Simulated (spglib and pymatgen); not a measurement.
Pb3Se2(IO3)2 in C2/c

Space group C2/c (No. 15); a = 13.7152 Å, b = 5.8204 Å, c = 14.6356 Å, α = γ = 90.00°, β = 93.44°

```json
[
 {"atom": "Pb", "site": "4e", "symmetry": "2", "x": "0.0000", "y": "0.5681", "z": "0.2500"},
 {"atom": "Pb", "site": "8f", "symmetry": "1", "x": "0.2058", "y": "0.0185", "z": "0.3461"},
 {"atom": "Se", "site": "8f", "symmetry": "1", "x": "0.1042", "y": "0.0068", "z": "0.1286"},
 {"atom": "I", "site": "8f", "symmetry": "1", "x": "0.3601", "y": "0.0073", "z": "0.5529"},
 {"atom": "O", "site": "8f", "symmetry": "1", "x": "0.3451", "y": "0.2809", "z": "0.3014"},
 {"atom": "O", "site": "8f", "symmetry": "1", "x": "0.0159", "y": "0.0444", "z": "0.8549"},
 {"atom": "O", "site": "8f", "symmetry": "1", "x": "0.1390", "y": "0.2348", "z": "0.2017"}
]
```

Question: How many optical modes are there at Γ, of which symmetry, and which show in IR and Raman spectra?

Answer: Point group 2/m, 26 atoms in the primitive cell, 78 modes. Γ = 19Ag + 20Bg + 19Au + 20Bu. Acoustic: Au + 2Bu. IR active: 18Au + 18Bu. Raman active: 19Ag + 20Bg. Silent: none. (Labels as in phonopy's character tables, standard setting.)

Coordinates from mp-1193210 of the Materials Project (computed, not measured). By spglib and pymatgen, symprec 0.01 Å.
